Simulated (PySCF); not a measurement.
Gas-phase reaction: 2 BH2F + 2 BF2 → 4 BH + 3 F2

Computed with PySCF (xtb for GFN2) and rigid-rotor harmonic-oscillator thermochemistry at 1 bar. † marks an energy on the PBE0/def2-TZVP geometry and frequencies; other levels use their own. 6-31G* has spherical d functions here. Open shells (unrestricted): BF2 (multiplicity 2); the rest are closed-shell singlets. GFN2 has no spin-polarisation term. B3LYP is the form with VWN-RPA correlation. BH2F: computed as isolated molecules; such fragments, hydroxides, amides, oligomers or adducts are transient or little studied in the gas.

B3LYP/6-31G* gives ΔH°(298 K) = 3433 kJ.

What do HF/6-31G*, GFN2-xTB, PBE/def2-TZVP† give?

HF/6-31G*: 3531 kJ; GFN2-xTB: 3166 kJ; PBE/def2-TZVP†: 3421 kJ. For scale, ΔH°(298 K) is 3433 kJ at this level, 3407 kJ at ωB97M-V/def2-TZVP†, and runs from 3166 to 3641 kJ over the 20 levels computed († marks an energy on the PBE0/def2-TZVP geometry).
